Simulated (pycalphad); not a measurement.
CALPHAD calculation (pycalphad, COST 507 light-alloy database (1999)), 1 atm. The database dates from 1999; later assessments differ in places, in temperatures and in the compounds included. Amounts are mole fractions of atoms. Kinetics are ignored, which matters at the lower temperatures.

Q: Give the equilibrium state of W-60.98Ti (at.%) at 2550 K.

A: liquid, fraction 0.601, with 84.1 Ti at.%; bcc, fraction 0.399, with 26.2 Ti at.%.

Q: Give the equilibrium state of W-60.98Ti (at.%) at 750 K.

A: hcp, fraction 0.505, with 99.98 Ti at.%; bcc, fraction 0.495, with 21.3 Ti at.%.
